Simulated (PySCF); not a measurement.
BCl2H3O2Si, SMILES OB(O)[SiH](Cl)Cl.

Coordinates come from a B3LYP-D3(BJ)/def2-SVP optimisation. This is a generated structure with no PubChem entry under its InChIKey; it may be hypothetical. One conformer was computed; it need not be the lowest.

Computed with PySCF with TDA-B3LYP/def2-SVPD.

Vertical excitations. 

Give excitation energies, oscillator strengths and character. (Estimate from the structure and the level; the computed values follow.)


```
state  energy (eV)  λ (nm)      f                                                               main pairs
-----  -----------  ------  -----  -----------------------------------------------------------------------
S1            5.95     208  0.018                                                           HOMO→LUMO 98 %
S2            6.69     185  0.004                                                         HOMO→LUMO+1 85 %
S3            6.77     183  0.025                                                         HOMO−1→LUMO 84 %
S4            7.01     177  0.002                                                         HOMO−3→LUMO 93 %
S5            7.08     175  0.043                                                         HOMO→LUMO+2 93 %
S6            7.09     175  0.018                                                         HOMO−2→LUMO 86 %
S7            7.57     164  0.023                 HOMO−1→LUMO+1 66 %, HOMO−2→LUMO+1 14 %, HOMO→LUMO+3 10 %
S8            7.69     161  0.038  HOMO→LUMO+3 52 %, HOMO−4→LUMO 18 %, HOMO−5→LUMO 10 %, HOMO−1→LUMO+1 9 %
S9            7.75     160  0.010                 HOMO−3→LUMO+1 47 %, HOMO−5→LUMO 23 %, HOMO−2→LUMO+1 16 %
S10           7.78     159  0.016                   HOMO−5→LUMO 54 %, HOMO−3→LUMO+1 26 %, HOMO→LUMO+3 11 %
T1            5.16     240      0                                                           HOMO→LUMO 94 %
T2            6.28     197      0                                                         HOMO→LUMO+1 92 %
T3            6.45     192      0                                                         HOMO−1→LUMO 92 %
T4            6.65     187      0                     HOMO−2→LUMO 52 %, HOMO−4→LUMO 23 %, HOMO−3→LUMO 12 %
```
Triplets are in the Tamm–Dancoff approximation.
